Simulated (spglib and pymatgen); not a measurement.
The cell below is in an arbitrary setting: basis, origin, orientation and order of atoms are not standard.

```
K2Zn(GeO3)2
1.0
    1.10146    -4.08263   -12.12203
    4.29023    -1.88288     4.52090
   -4.98330    -2.97644    -1.19882
Ge K O Zn
4 4 12 2
Direct
  0.94557   0.89823   0.88546
  0.22107   0.20991   0.95782
  0.44557   0.12229   0.95782
  0.72107   0.36161   0.88546
  0.01031   0.25533   0.56826
  0.51031   0.89467   0.27502
  0.65633   0.68731   0.56826
  0.15633   0.75473   0.27502
  0.58332   0.39501   0.92164
  0.75098   0.17305   0.54468
  0.91566   0.74601   0.54468
  0.20313   0.31307   0.75824
  0.08332   0.90101   0.92164
  0.96351   0.23685   0.08504
  0.33332   0.08587   0.79736
  0.46351   0.81955   0.75824
  0.41566   0.21469   0.29860
  0.83332   0.71015   0.04592
  0.70313   0.22257   0.08504
  0.25098   0.45829   0.29860
  0.33332   0.45682   0.53926
  0.83332   0.33920   0.30402
```

What is the symmetry of this crystal? Give space group, standard cell and sites.

Orthorhombic, point group 222, Pearson symbol oS44; the primitive cell holds 22 atoms. Sites, in one of the equivalent choices of origin:

Space group C222₁ (No. 20); a = 6.5107 Å, b = 9.9060 Å, c = 11.0650 Å, α = β = γ = 90.00°

```tsv
atom	site	symmetry	x	y	z
K	8c	1	0.1070	0.6767	0.0730
Zn	4b	.2.	0.0000	0.3088	0.2500
Ge	8c	1	0.1561	0.0181	0.1377
O	8c	1	0.2041	0.1885	0.1677
O	8c	1	0.1231	0.4183	0.3802
O	4a	2..	0.0030	0.0000	0.0000
O	4b	.2.	0.0000	0.0621	0.7500
```

Coordinates from mp-560398 of the Materials Project (computed, not measured). (spglib and pymatgen; tolerance 0.01 Å.)
